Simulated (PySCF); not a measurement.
Gas-phase reaction: Sb2 + 2 NH3 → 2 SbH3 + 2 N

Energies from PySCF, thermal terms from the rigid-rotor harmonic-oscillator model, ideal gas at 1 bar. † marks an energy on the PBE0/def2-TZVP geometry and frequencies. CCSD(T) freezes the core. Open shells (unrestricted): N (multiplicity 4); the rest are closed-shell singlets. B3LYP is the form with VWN-RPA correlation. Sb: scalar-relativistic def2 core potential, no spin-orbit coupling. CCSD(T) isn't extrapolated to the basis-set limit; its ΔH°(298 K) is 922.6 kJ in def2-SVP and 981.9 kJ in def2-TZVPP. The harmonic model lacks anharmonicity and excited electronic states, which grow with temperature; levels with a mode under 35 cm⁻¹ are left out.

ΔH° and ΔS° at 298 K: B3LYP/def2-TZVP† 1037 kJ, 131 J/K; BLYP/def2-TZVP† 1078 kJ, 131 J/K; CCSD(T)/def2-SVP† 923 kJ, 131 J/K; CCSD(T)/def2-TZVPP† 982 kJ, 131 J/K; M06-2X/def2-TZVP† 1014 kJ, 131 J/K; PBE0/def2-QZVP† 1053 kJ, 131 J/K.

**Question.** With the heat capacities included, give log10 K (1 bar) at 600, 800, 1600, 2000, 2500 K from B3LYP/def2-TZVP†, BLYP/def2-TZVP†, CCSD(T)/def2-SVP†, CCSD(T)/def2-TZVPP†, M06-2X/def2-TZVP†, PBE0/def2-QZVP†.

**Answer.** 
```json
[
 {"T (K)": "600", "B3LYP/def2-TZVP†": "-83.2", "BLYP/def2-TZVP†": "-86.8", "CCSD(T)/def2-SVP†": "-73.2", "CCSD(T)/def2-TZVPP†": "-78.4", "M06-2X/def2-TZVP†": "-81.2", "PBE0/def2-QZVP†": "-84.5"},
 {"T (K)": "800", "B3LYP/def2-TZVP†": "-60.4", "BLYP/def2-TZVP†": "-63.1", "CCSD(T)/def2-SVP†": "-52.9", "CCSD(T)/def2-TZVPP†": "-56.8", "M06-2X/def2-TZVP†": "-58.9", "PBE0/def2-QZVP†": "-61.4"},
 {"T (K)": "1600", "B3LYP/def2-TZVP†": "-25.8", "BLYP/def2-TZVP†": "-27.1", "CCSD(T)/def2-SVP†": "-22.0", "CCSD(T)/def2-TZVPP†": "-24.0", "M06-2X/def2-TZVP†": "-25.0", "PBE0/def2-QZVP†": "-26.3"},
 {"T (K)": "2000", "B3LYP/def2-TZVP†": "-18.7", "BLYP/def2-TZVP†": "-19.8", "CCSD(T)/def2-SVP†": "-15.8", "CCSD(T)/def2-TZVPP†": "-17.3", "M06-2X/def2-TZVP†": "-18.1", "PBE0/def2-QZVP†": "-19.1"},
 {"T (K)": "2500", "B3LYP/def2-TZVP†": "-13.1", "BLYP/def2-TZVP†": "-13.9", "CCSD(T)/def2-SVP†": "-10.7", "CCSD(T)/def2-TZVPP†": "-11.9", "M06-2X/def2-TZVP†": "-12.6", "PBE0/def2-QZVP†": "-13.4"}
]
```
